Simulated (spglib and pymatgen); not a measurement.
Space group Amm2 (No. 38); a = 4.9223 Å, b = 3.3016 Å, c = 14.8173 Å, α = β = γ = 90.00°

```json
[
 {"atom": "Li", "site": "2a", "symmetry": "mm2", "x": "0.0000", "y": "0.0000", "z": "0.3083"},
 {"atom": "Li", "site": "2b", "symmetry": "mm2", "x": "0.5000", "y": "0.5000", "z": "0.9712"},
 {"atom": "Li", "site": "2b", "symmetry": "mm2", "x": "0.5000", "y": "0.5000", "z": "0.6338"},
 {"atom": "Mg", "site": "2a", "symmetry": "mm2", "x": "0.0000", "y": "0.0000", "z": "0.9701"},
 {"atom": "Mg", "site": "2a", "symmetry": "mm2", "x": "0.0000", "y": "0.0000", "z": "0.6464"},
 {"atom": "Mg", "site": "2b", "symmetry": "mm2", "x": "0.5000", "y": "0.5000", "z": "0.3035"}
]
```

Problem. Decompose the zone-centre vibrations into irreducible representations and say which are IR or Raman active.

Solution. Point group mm2, 6 atoms in the primitive cell, 18 modes. Γ = 6A1 + 6B1 + 6B2. Acoustic: A1 + B1 + B2. IR active: 5A1 + 5B1 + 5B2. Raman active: 5A1 + 5B1 + 5B2. Silent: none. (Labels as in phonopy's character tables, standard setting.)

Structure: Materials Project mp-976239, relaxed with DFT. Analysis: spglib and pymatgen, 0.01 Å.
